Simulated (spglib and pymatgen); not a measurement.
Simulated powder pattern, Cu Kα, λ = 1.54184 Å (kinematic, ideal powder, no thermal factors, no anomalous dispersion; the 14 strongest lines at most, above 1 %, up to 2θ = 90°):

| 2θ (°) | I/Imax (%) |
|---|---|
| 16.04 | 27 |
| 23.13 | 82 |
| 24.19 | 51 |
| 24.56 | 54 |
| 31.99 | 31 |
| 33.99 | 100 |
| 37.89 | 65 |
| 39.95 | 68 |
| 41.97 | 51 |
| 43.00 | 47 |
| 44.27 | 40 |
| 45.67 | 27 |
| 61.65 | 33 |
| 69.25 | 23 |

Question: Which structure gives this pattern?
A) CaCdPt, Pnma (No. 62), a = 7.2499 Å, b = 4.3057 Å, c = 8.5410 Å, α = β = γ = 90.00°
B) CaAlPt, Pnma (No. 62), a = 7.1333 Å, b = 4.3142 Å, c = 7.7718 Å, α = β = γ = 90.00°
C) Sr2CdPt2, Immm (No. 71), a = 4.5669 Å, b = 5.9781 Å, c = 9.1625 Å, α = β = γ = 90.00°
D) CdAsPt5, P4/mmm (No. 123), a = b = 3.9889 Å, c = 7.2314 Å, α = β = γ = 90.00°

Answer: A, CaCdPt, Pnma (No. 62), a = 7.2499 Å, b = 4.3057 Å, c = 8.5410 Å, α = β = γ = 90.00°

Other candidates: Sr2CdPt2, DFT-relaxed, Materials Project mp-1068157; CaAlPt, DFT-relaxed, Materials Project mp-1102631; CdAsPt5, DFT-relaxed, Materials Project mp-1025311.

Coordinates from mp-1103046 of the Materials Project (computed, not measured). By spglib and pymatgen, symprec 0.01 Å.
